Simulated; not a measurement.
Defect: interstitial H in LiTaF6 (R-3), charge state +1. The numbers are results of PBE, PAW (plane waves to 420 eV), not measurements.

Cell of 96 host sites held at the relaxed PBE lattice; the Γ point alone; Fermi-Dirac width 0.01 eV, spin-restricted; finite-size errors left in. No zero-point or tunnelling terms. Spin-orbit coupling is left out. The charge state is imposed; whether it is stable for some Fermi level was not computed. Sites that were not tried may lie lower.

One image of a converged migration path:

```xyz
97
Lattice="11.2638 0.0000 0.0000 -5.6319 9.7547 0.0000 0.0000 0.0000 13.8160" Properties=species:S:1:pos:R:3 pbc="T T T"
Li    -0.0116     3.2263     2.2812
Li    -2.8551     8.1426     2.2797
Li     5.6170     3.2540     2.2785
Li     2.8199     8.1393     2.2147
Ta     0.0086     0.0121    -0.0374
Ta    -2.8090     4.8775    -0.0138
Ta     5.6509    -0.0214     0.0622
Ta     2.8100     4.8675    -0.0119
F     -1.4538     4.0875     1.0964
F     -4.2769     8.9742     1.0758
F      4.1651     4.0819     1.0956
F      1.3734     8.9537     1.1691
F      1.4376     2.4173     3.5081
F     -1.4911     7.1844     3.6756
F      7.0720     2.4212     3.4874
F      4.1642     7.2970     3.4130
F      1.4499     4.1000     1.1084
F     -1.3346     8.9494     1.1737
F      7.0940     4.0929     1.0901
F      4.2548     8.9920     1.0421
F      4.1535     2.4193     3.5045
F      1.2702     7.2521     3.4887
F      9.7831     2.3908     3.4753
F      6.8956     7.3371     3.3823
F      0.0017     1.5682     1.0861
F     -2.7902     6.4436     1.0998
F      5.6384     1.5572     1.1450
F      2.7920     6.4455     1.0835
F      2.7938     0.0590     3.5056
F     -0.0997     4.8961     3.6084
F      8.4203     0.0416     3.4915
F      5.5849     4.9627     3.4282
Li    -0.0150    -0.0574     6.8167
Li    -3.2844     4.7897     6.7223
Li     5.6287     0.0205     6.9111
Li     2.9004     4.9221     6.8516
Ta     2.7997     1.6304     4.6106
Ta    -0.0054     6.4920     4.6533
Ta     8.4242     1.6134     4.5800
Ta     5.5513     6.5521     4.4912
F      4.1564     0.8440     5.7193
F      1.3862     5.7258     5.7299
F      9.7806     0.8662     5.7148
F      6.9477     5.8076     5.6050
F     -1.2828     4.3264     8.0436
F     -4.1481     8.8804     8.0716
F      4.2453     4.0295     8.1194
F      1.4920     8.9426     8.0914
F      1.4399     0.8508     5.7304
F     -1.2256     5.6582     6.0282
F      7.0679     0.8453     5.6990
F      4.2546     5.7383     5.6531
F      1.3654     4.0855     8.1167
F     -1.4353     8.9164     8.1090
F      6.9498     4.0369     8.1066
F      4.2142     8.9504     8.1018
F      2.7998     3.1971     5.7310
F     -0.0079     8.0634     5.7428
F      8.4152     3.2065     5.6968
F      5.5512     8.1116     5.6112
F     -0.0446     1.8341     8.0435
F     -2.7516     6.5401     8.0821
F      5.6189     1.6906     8.0950
F      2.8438     6.5951     8.0855
Li     2.9397     1.5285    11.6532
Li     0.0165     6.5817    11.5744
Li     8.3676     1.5964    11.5791
Li     5.6355     6.5028    11.5177
Ta     0.1620     3.2277     9.3112
Ta    -2.7952     8.1092     9.2006
Ta     5.5950     3.2321     9.2347
Ta     2.8472     8.1607     9.2049
F      1.4068     2.3746    10.3809
F     -1.4263     7.3423    10.3141
F      6.9624     2.4509    10.3278
F      4.1999     7.3623    10.3065
F      4.3033     0.7511    12.7468
F      1.4551     5.6300    12.6729
F      9.9643     0.8377    12.6308
F      7.0991     5.6712    12.6987
F     -1.4184     2.6374    10.1599
F     -4.1497     7.2854    10.2773
F      4.2378     2.4313    10.3231
F      1.4879     7.3806    10.3158
F      1.3995     0.7881    12.6985
F     -1.4476     5.6487    12.6838
F      7.0125     0.7543    12.7638
F      4.1672     5.6578    12.7015
F      0.0745     4.8333    10.3165
F     -2.8260     9.6651    10.3278
F      5.6022     4.7955    10.3383
F      2.8533     9.7332    10.3137
F      2.8155     3.2922    12.6965
F      0.0202     8.1687    12.7641
F      8.4511     3.3090    12.6840
F      5.6400     8.2071    12.6618
H     -1.1054     5.0394     7.3610
```
Cell charge +1.

**Question.** Which atoms (counted from 1) feel the largest forces?

**Answer.** 
| atom | element | Fx | Fy | Fz (eV/Å) |
|---|---|---|---|---|
| 97 | H | 0.14 | -0.15 | -0.37 |
| 50 | F | 0.08 | -0.05 | 0.14 |
| 62 | F | -0.11 | 0.03 | -0.02 |
| 14 | F | -0.02 | -0.04 | 0.07 |
| 34 | Li | -0.03 | 0.02 | 0.05 |
